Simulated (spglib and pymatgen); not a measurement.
HoPO4: a form to analyse

```yaml
crystal:
  lattice:
    - [-3.42322, 3.42322, 3.00024]
    - [3.42322, -3.42322, 3.00024]
    - [3.42322, 3.42322, -3.00024]
  atoms:
    - { symbol: Ho, position: [0.50000, 0.50000, 0.00000] }
    - { symbol: Ho, position: [0.25000, 0.75000, 0.50000] }
    - { symbol: P, position: [0.75000, 0.25000, 0.50000] }
    - { symbol: P, position: [0.00000, 0.00000, 0.00000] }
    - { symbol: O, position: [0.66472, 0.84019, 0.82453] }
    - { symbol: O, position: [0.59019, 0.26566, 0.67547] }
    - { symbol: O, position: [0.01566, 0.84019, 0.17547] }
    - { symbol: O, position: [0.59019, 0.91472, 0.32453] }
    - { symbol: O, position: [0.08528, 0.40981, 0.67547] }
    - { symbol: O, position: [0.15981, 0.33528, 0.17547] }
    - { symbol: O, position: [0.73434, 0.40981, 0.32453] }
    - { symbol: O, position: [0.15981, 0.98434, 0.82453] }
```

### Question
Compute the reciprocal basis b1, b2, b3 (a_i·b_j = 2π δ_ij).

### Answer
rows in 1/Å:
```
0.0000  0.9177  1.0471
0.9177  0.0000  1.0471
0.9177  0.9177  0.0000
```

Zone volume 1.764 Å⁻³.

### Question
How many irreducible k-points remain of a Γ-centred 5×5×5 mesh, with time reversal?

### Answer
18 of 125.

The structure is the DFT-relaxed one (GGA, GGA+U or r2SCAN) of Materials Project entry mp-4104. Analysis: spglib and pymatgen, 0.01 Å.
